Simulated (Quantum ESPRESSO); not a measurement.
# CuCl4: parallel moments in the primitive cell

Does CuCl4 keep a moment from a parallel start?

Calculated with Quantum ESPRESSO 7.5; PBE; plane waves with SSSP 1.3 efficiency PBE potentials, no spin-orbit coupling.

## (1) The structure

Symmetry: I-42m, No. 121, tetragonal system. The conventional cell has a = 4.865 Å, b = 4.865 Å, c = 10.469 Å, α = 90.00°, β = 90.00°, γ = 90.00°. Cu has 4 Cl at 2.19 Å nearest. Cl has 1 Cu at 2.19 Å nearest. Farther neighbours and most contacts between anions are not listed.

The cell comes from Materials Project 2023-11-01, a database of computed structures, and need not be the stable phase.

The settings of this session are cheaper than careful work needs (see the inputs), so it shows what such settings give, not the properties of the crystal.

## (2) Run 1, typed as ferro +

The signs are those of the starting moments on the seeded atoms, the atoms that are given a moment.

pw.in

```
&CONTROL
  calculation = 'scf'
  prefix = 'pwscf'
  outdir = './tmp'
  pseudo_dir = './pseudo'
  disk_io = 'nowf'
/
&SYSTEM
  ibrav = 0
  nat = 5
  ntyp = 2
  ecutwfc = 33
  ecutrho = 264
  nbnd = 29
  occupations = 'smearing'
  smearing = 'fd'
  degauss = 0.00999582
  nspin = 2
  starting_magnetization(1) = 0.0909
  starting_magnetization(2) = 0
/
&ELECTRONS
  conv_thr = 1d-08
  electron_maxstep = 150
  mixing_beta = 0.3
/
ATOMIC_SPECIES
Cu     63.5460 Cu.paw.z_11.ld1.psl.v1.0.0-low.upf
Cl     35.4500 cl_pbe_v1.4.uspp.F.UPF
CELL_PARAMETERS bohr
  -4.5968778509    4.5968778509    9.8919924973
   4.5968778509   -4.5968778509    9.8919924973
   4.5968778509    4.5968778509   -9.8919924973
ATOMIC_POSITIONS crystal
Cu      0.0000000000    0.0000000000    0.0000000000
Cl      0.1168270000    0.1168270000    0.4956450000
Cl      0.6211820000    0.6211820000    0.5043550000
Cl      0.8831730000    0.3788180000    0.0000000000
Cl      0.3788180000    0.8831730000    0.0000000000
K_POINTS automatic
6 6 6 0 0 0
```

Launch:

```sh
$ OMP_NUM_THREADS=1 mpirun -n 2 pw.x -nk 2 -in pw.in > pw.out
```

The log of the run:

```text
Program PWSCF v.7.5 starts

     file Cu.paw.z_11.ld1.psl.v1.0.0-low.upf: wavefunction(s)  4S 3D renormalized
     Message from routine setup:
     using ibrav=0 with symmetry is DISCOURAGED, use correct ibrav instead

     K-points division:     npool     =       2
     Subspace diagonalization in iterative solution of the eigenvalue problem:

     G-vector sticks info
     --------------------
     sticks:   dense  smooth     PW     G-vecs:    dense   smooth      PW
     Sum        2703    1351    465                60615    21481    4357

     Using Slab Decomposition

     bravais-lattice index     =            0
     lattice parameter (alat)  =      11.8370  a.u.
     unit-cell volume          =     836.1221 (a.u.)^3
     number of atoms/cell      =            5
     number of atomic types    =            2
     number of electrons       =        39.00
     number of Kohn-Sham states=           29
     kinetic-energy cutoff     =      33.0000  Ry
     charge density cutoff     =     264.0000  Ry
     scf convergence threshold =      1.0E-08
     mixing beta               =       0.3000
     number of iterations used =            8  plain     mixing
     Exchange-correlation=  SLA  PW   PBX  PBC
                           (   1   4   3   4   0   0   0)

     celldm(1)=  11.836980  celldm(2)=   0.000000  celldm(3)=   0.000000
     celldm(4)=   0.000000  celldm(5)=   0.000000  celldm(6)=   0.000000

     crystal axes: (cart. coord. in units of alat)
               a(1) = (  -0.388349   0.388349   0.835686 )
               a(2) = (   0.388349  -0.388349   0.835686 )
               a(3) = (   0.388349   0.388349  -0.835686 )

     reciprocal axes: (cart. coord. in units 2 pi/alat)
               b(1) = (  0.000000  1.287502  0.598311 )
               b(2) = (  1.287502  0.000000  0.598311 )
               b(3) = (  1.287502  1.287502  0.000000 )

     PseudoPot. # 1 for Cu read from file:
     Cu.paw.z_11.ld1.psl.v1.0.0-low.upf
     Pseudo is Projector augmented-wave + core cor, Zval = 11.0
     Generated using &quot;atomic&quot; code by A. Dal Corso  v.6.3MaX
     Shape of augmentation charge: PSQ
     Using radial grid of 1199 points,  6 beta functions with:
                l(1) =   0
                l(2) =   0
                l(3) =   1
                l(4) =   1
                l(5) =   2
                l(6) =   2
     Q(r) pseudized with 0 coefficients

     PseudoPot. # 2 for Cl read from file:
     cl_pbe_v1.4.uspp.F.UPF
     Pseudo is Ultrasoft + core correction, Zval =  7.0
     Generated by new atomic code, or converted to UPF format
     Using radial grid of  909 points,  6 beta functions with:
                l(1) =   0
                l(2) =   0
                l(3) =   1
                l(4) =   1
                l(5) =   2
                l(6) =   2
     Q(r) pseudized with  8 coefficients,  rinner =    1.300   1.300   1.300
                                                       1.300   1.300

     atomic species   valence    mass     pseudopotential
     Cu               11.00    63.54600     Cu( 1.00)
     Cl                7.00    35.45000     Cl( 1.00)

     Starting magnetic structure
     atomic species   magnetization
     Cu              0.091
     Cl              0.000

      8 Sym. Ops. (no inversion) found

   Cartesian axes

     site n.     atom                  positions (alat units)
         1        Cu     tau(   1) = (   0.0000000   0.0000000   0.0000000  )
         2        Cl     tau(   2) = (   0.1924832   0.1924832  -0.2189421  )
         3        Cl     tau(   3) = (   0.1958657   0.1958657   0.6167434  )
         4        Cl     tau(   4) = (  -0.1958657   0.1958657   1.0546276  )
         5        Cl     tau(   5) = (   0.1958657  -0.1958657   1.0546276  )

     number of k points=    30  Fermi-Dirac smearing, width (Ry)=  0.0100
                       cart. coord. in units 2pi/alat
        k(    1) = (   0.0000000   0.0000000   0.0000000), wk =   0.0046296
        k(    2) = (   0.2145837   0.2145837   0.0000000), wk =   0.0185185
        k(    3) = (   0.4291674   0.4291674   0.0000000), wk =   0.0185185
        k(    4) = (  -0.6437510  -0.6437510   0.0000000), wk =   0.0092593
        k(    5) = (   0.2145837   0.0000000   0.0997185), wk =   0.0370370
        [... 25 further k-points ...]

     Dense  grid:    60615 G-vectors     FFT dimensions: (  64,  64,  64)

     Smooth grid:    21481 G-vectors     FFT dimensions: (  45,  45,  45)

     Check: negative core charge=   -0.000004
     Generating pointlists ...
     new r_m :   0.1441 (alat units)  1.7057 (a.u.) for type    1
     new r_m :   0.1441 (alat units)  1.7057 (a.u.) for type    2

     Initial potential from superposition of free atoms

     starting charge      38.9997, renormalised to      39.0000

     negative rho (up, down):  3.025E-02 3.034E-02
     Starting wfcs are   25 randomized atomic wfcs +    4 random wfcs
     Checking if some PAW data can be deallocated...

     Self-consistent Calculation

     iteration #  1     ecut=    33.00 Ry     beta= 0.30
     Davidson diagonalization with overlap
     ethr =  1.00E-02,  avg # of iterations =  6.1

     negative rho (up, down):  3.076E-02 3.061E-02

     total energy              =    -345.22421790 Ry
     estimated scf accuracy    <       2.52557314 Ry

     total magnetization       =     2.31 Bohr mag/cell
     absolute magnetization    =     2.31 Bohr mag/cell

     iteration #  2     ecut=    33.00 Ry     beta= 0.30
     Davidson diagonalization with overlap
     ethr =  6.48E-03,  avg # of iterations =  2.0

     negative rho (up, down):  3.054E-02 3.038E-02

     total energy              =    -346.24866105 Ry
     estimated scf accuracy    <       2.92947153 Ry

     total magnetization       =     0.26 Bohr mag/cell
     absolute magnetization    =     0.26 Bohr mag/cell

     iteration #  3     ecut=    33.00 Ry     beta= 0.30
     Davidson diagonalization with overlap
     ethr =  6.48E-03,  avg # of iterations =  1.0

     negative rho (up, down):  3.040E-02 3.017E-02

     total energy              =    -346.14631827 Ry
     estimated scf accuracy    <       0.82648234 Ry

     total magnetization       =     0.45 Bohr mag/cell
     absolute magnetization    =     0.45 Bohr mag/cell

     [... further iterations left out ...]

     iteration # 27     ecut=    33.00 Ry     beta= 0.30
     Davidson diagonalization with overlap
     ethr =  3.29E-11,  avg # of iterations =  7.0

     negative rho (up, down):  3.025E-02 3.023E-02

     total energy              =    -346.26429704 Ry
     estimated scf accuracy    <       0.00000003 Ry

     total magnetization       =     0.12 Bohr mag/cell
     absolute magnetization    =     0.12 Bohr mag/cell

     iteration # 28     ecut=    33.00 Ry     beta= 0.30
     Davidson diagonalization with overlap
     ethr =  3.29E-11,  avg # of iterations =  7.9

     negative rho (up, down):  3.023E-02 3.025E-02

     total energy              =    -346.26434430 Ry
     estimated scf accuracy    <       0.00000010 Ry

     total magnetization       =     0.02 Bohr mag/cell
     absolute magnetization    =     0.02 Bohr mag/cell

     iteration # 29     ecut=    33.00 Ry     beta= 0.30
     Davidson diagonalization with overlap
     ethr =  3.29E-11,  avg # of iterations =  5.9

     negative rho (up, down):  3.023E-02 3.025E-02

     total energy              =    -346.26435093 Ry
     estimated scf accuracy    <       0.00000002 Ry

     total magnetization       =    -0.02 Bohr mag/cell
     absolute magnetization    =     0.02 Bohr mag/cell

     iteration # 30     ecut=    33.00 Ry     beta= 0.30
     Davidson diagonalization with overlap
     ethr =  3.29E-11,  avg # of iterations =  2.0

     negative rho (up, down):  3.023E-02 3.025E-02

     Magnetic moment per site  (integrated on atomic sphere of radius R)
     atom   1 (R=0.144)  charge=  8.9759  magn= -0.0036
     atom   2 (R=0.144)  charge=  4.5332  magn= -0.0016
     atom   3 (R=0.144)  charge=  4.5332  magn= -0.0016
     atom   4 (R=0.144)  charge=  4.5332  magn= -0.0016
     atom   5 (R=0.144)  charge=  4.5332  magn= -0.0016

     End of self-consistent calculation

     [... lines left out ...]
     the Fermi energy is     1.4998 ev

!    total energy              =    -346.26435175 Ry
     estimated scf accuracy    <          3.7E-09 Ry
     smearing contrib. (-TS)   =      -0.03602866 Ry
     internal energy E=F+TS    =    -346.22832309 Ry

     The total energy is F=E-TS. E is the sum of the following terms:
     one-electron contribution =    -103.49570347 Ry
     hartree contribution      =      75.64244590 Ry
     xc contribution           =     -81.84673467 Ry
     ewald contribution        =    -146.66184593 Ry
     one-center paw contrib.   =     -89.86648492 Ry

     total magnetization       =    -0.01 Bohr mag/cell
     absolute magnetization    =     0.01 Bohr mag/cell

     convergence has been achieved in  30 iterations

=------------------------------------------------------------------------------=
   JOB DONE.
=------------------------------------------------------------------------------=
```

It took 3.4 min on 2 MPI ranks of Arm Neoverse V2, shared host; peak memory 0.45 GiB.

Spin moment in the atom's sphere by atom:

```
atom  spin moment in the atom's sphere (μB)
 Cu1                                -0.0036
 Cl2                                -0.0016
 Cl3                                -0.0016
 Cl4                                -0.0016
 Cl5                                -0.0016
```

This step gave:

```
smearing term TS       : 0.4902 eV
magnetization          : -0.013 μB
absolute magnetization : 0.013 μB
final state            : non-magnetic
```

## (3) Start 2: no spin polarisation

pw.in, as its differences from that of step 2:

```diff
@@ -13,3 +13,3 @@
   ecutrho = 264
-  nbnd = 29
+  nbnd = 28
   occupations = 'smearing'
@@ -17,5 +17,2 @@
   degauss = 0.00999582
-  nspin = 2
-  starting_magnetization(1) = 0.0909
-  starting_magnetization(2) = 0
 /
```

The log of the run:

```text
[banner, memory and clock lines left out]
Program PWSCF v.7.5 starts

     file Cu.paw.z_11.ld1.psl.v1.0.0-low.upf: wavefunction(s)  4S 3D renormalized
     Message from routine setup:
     using ibrav=0 with symmetry is DISCOURAGED, use correct ibrav instead

     bravais-lattice index     =            0
     lattice parameter (alat)  =      11.8370  a.u.
     unit-cell volume          =     836.1221 (a.u.)^3
     number of atoms/cell      =            5
     number of atomic types    =            2
     number of electrons       =        39.00
     number of Kohn-Sham states=           28
     kinetic-energy cutoff     =      33.0000  Ry
     charge density cutoff     =     264.0000  Ry
     scf convergence threshold =      1.0E-08
     mixing beta               =       0.3000
     number of iterations used =            8  plain     mixing
     Exchange-correlation=  SLA  PW   PBX  PBC
                           (   1   4   3   4   0   0   0)

     celldm(1)=  11.836980  celldm(2)=   0.000000  celldm(3)=   0.000000
     celldm(4)=   0.000000  celldm(5)=   0.000000  celldm(6)=   0.000000

     crystal axes: (cart. coord. in units of alat)
               a(1) = (  -0.388349   0.388349   0.835686 )
               a(2) = (   0.388349  -0.388349   0.835686 )
               a(3) = (   0.388349   0.388349  -0.835686 )

     reciprocal axes: (cart. coord. in units 2 pi/alat)
               b(1) = (  0.000000  1.287502  0.598311 )
               b(2) = (  1.287502  0.000000  0.598311 )
               b(3) = (  1.287502  1.287502  0.000000 )

     PseudoPot. # 1 for Cu read from file:
     Cu.paw.z_11.ld1.psl.v1.0.0-low.upf
     Pseudo is Projector augmented-wave + core cor, Zval = 11.0

     PseudoPot. # 2 for Cl read from file:
     cl_pbe_v1.4.uspp.F.UPF
     Pseudo is Ultrasoft + core correction, Zval =  7.0

     atomic species   valence    mass     pseudopotential
     Cu               11.00    63.54600     Cu( 1.00)
     Cl                7.00    35.45000     Cl( 1.00)

      8 Sym. Ops. (no inversion) found

   Cartesian axes

     site n.     atom                  positions (alat units)
         1        Cu     tau(   1) = (   0.0000000   0.0000000   0.0000000  )
         2        Cl     tau(   2) = (   0.1924832   0.1924832  -0.2189421  )
         3        Cl     tau(   3) = (   0.1958657   0.1958657   0.6167434  )
         4        Cl     tau(   4) = (  -0.1958657   0.1958657   1.0546276  )
         5        Cl     tau(   5) = (   0.1958657  -0.1958657   1.0546276  )

     number of k points=    30  Fermi-Dirac smearing, width (Ry)=  0.0100
                       cart. coord. in units 2pi/alat
        k(    1) = (   0.0000000   0.0000000   0.0000000), wk =   0.0092593
        k(    2) = (   0.2145837   0.2145837   0.0000000), wk =   0.0370370
        k(    3) = (   0.4291674   0.4291674   0.0000000), wk =   0.0370370
        k(    4) = (  -0.6437510  -0.6437510   0.0000000), wk =   0.0185185
        k(    5) = (   0.2145837   0.0000000   0.0997185), wk =   0.0740741
        [... 25 further k-points ...]

     Dense  grid:    60615 G-vectors     FFT dimensions: (  64,  64,  64)

     Smooth grid:    21481 G-vectors     FFT dimensions: (  45,  45,  45)

     Check: negative core charge=   -0.000004

     Initial potential from superposition of free atoms

     starting charge      38.9997, renormalised to      39.0000

     negative rho (up, down):  6.059E-02 0.000E+00
     Starting wfcs are   25 randomized atomic wfcs +    3 random wfcs
     Checking if some PAW data can be deallocated...

     Self-consistent Calculation

     iteration #  1     ecut=    33.00 Ry     beta= 0.30
     Davidson diagonalization with overlap
     ethr =  1.00E-02,  avg # of iterations =  6.1

     negative rho (up, down):  6.134E-02 0.000E+00

     total energy              =    -345.35837218 Ry
     estimated scf accuracy    <       2.14949355 Ry

     iteration #  2     ecut=    33.00 Ry     beta= 0.30
     Davidson diagonalization with overlap
     ethr =  5.51E-03,  avg # of iterations =  2.0

     negative rho (up, down):  6.092E-02 0.000E+00

     total energy              =    -346.24494100 Ry
     estimated scf accuracy    <       2.56777331 Ry

     [... further iterations left out ...]

     iteration # 13     ecut=    33.00 Ry     beta= 0.30
     Davidson diagonalization with overlap
     ethr =  2.66E-10,  avg # of iterations =  4.7

     negative rho (up, down):  6.048E-02 0.000E+00

     total energy              =    -346.26436422 Ry
     estimated scf accuracy    <       0.00000015 Ry

     iteration # 14     ecut=    33.00 Ry     beta= 0.30
     Davidson diagonalization with overlap
     ethr =  2.66E-10,  avg # of iterations =  1.0

     negative rho (up, down):  6.048E-02 0.000E+00

     End of self-consistent calculation

     [... lines left out ...]
     the Fermi energy is     1.4998 ev

!    total energy              =    -346.26436423 Ry
     estimated scf accuracy    <          2.3E-09 Ry
     smearing contrib. (-TS)   =      -0.03602871 Ry
     internal energy E=F+TS    =    -346.22833552 Ry

     The total energy is F=E-TS. E is the sum of the following terms:
     one-electron contribution =    -103.49531463 Ry
     hartree contribution      =      75.64200338 Ry
     xc contribution           =     -81.84668388 Ry
     ewald contribution        =    -146.66184593 Ry
     one-center paw contrib.   =     -89.86649447 Ry

     convergence has been achieved in  14 iterations
```

Elapsed: 42 s, on 2 MPI ranks; peak memory 0.36 GiB.

This step gave:

```
smearing term TS : 0.4902 eV
final state      : non-magnetic (no spin polarisation)
```

(Part 1 of 2 ends here.)

[Logs and program files are shortened in this print: banners, set-up blocks, solver, clock and traceback lines can be left out without a mark of their own.]

[Logs are printed without paths, hosts, clocks, repeated set-up lines and the standing remarks that a program may print on its own settings, such as how far it seeks lower states.]

[Hosts, paths, dates, database ids (printed as entryN), source tags and the programs' standing remarks are cut or masked in the printed files.]

[Where a cell is said to come from a database of computed structures, the database is the Materials Project.]
